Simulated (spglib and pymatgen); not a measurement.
```cif
data_Ru4Sc12Si12
_chemical_formula_sum 'Sc12 Si12 Ru4'
_space_group_name_H-M_alt 'Pnma'
_space_group_IT_number 62
_space_group_name_Hall '-P 2ac 2n'
_cell_length_a 11.72849
_cell_length_b 3.99848
_cell_length_c 10.30937
_cell_angle_alpha 90.000
_cell_angle_beta 90.000
_cell_angle_gamma 90.000
loop_
_space_group_symop_operation_xyz
  'x, y, z'
  '-x, -y, -z'
  '-x+1/2, -y, z+1/2'
  'x+1/2, y, -z+1/2'
  'x+1/2, -y+1/2, -z+1/2'
  '-x+1/2, y+1/2, z+1/2'
  '-x, y+1/2, -z'
  'x, -y+1/2, z'
loop_
_atom_site_label
_atom_site_type_symbol
_atom_site_symmetry_multiplicity
_atom_site_Wyckoff_symbol
_atom_site_fract_x
_atom_site_fract_y
_atom_site_fract_z
_atom_site_occupancy
Sc1 Sc 4 c 0.01873 0.25000 0.87686 1
Sc2 Sc 4 c 0.10437 0.25000 0.57776 1
Sc3 Sc 4 c 0.20197 0.75000 0.33906 1
Si1 Si 4 c 0.32230 0.25000 0.48476 1
Si2 Si 4 c 0.34274 0.25000 0.24762 1
Si3 Si 4 c 0.04545 0.25000 0.30610 1
Ru1 Ru 4 c 0.17749 0.25000 0.10925 1
```

### Question
Decompose the zone-centre vibrations into irreducible representations and say which are IR or Raman active.

### Answer
Point group mmm, 28 atoms in the primitive cell, 84 modes. Γ = 14Ag + 7B1g + 14B2g + 7B3g + 7Au + 14B1u + 7B2u + 14B3u. Acoustic: B1u + B2u + B3u. IR active: 13B1u + 6B2u + 13B3u. Raman active: 14Ag + 7B1g + 14B2g + 7B3g. Silent: 7Au. (Labels as in phonopy's character tables, standard setting.)

The structure is the DFT-relaxed one (GGA, GGA+U or r2SCAN) of Materials Project entry mp-1193608. Analysis: spglib and pymatgen, 0.01 Å.
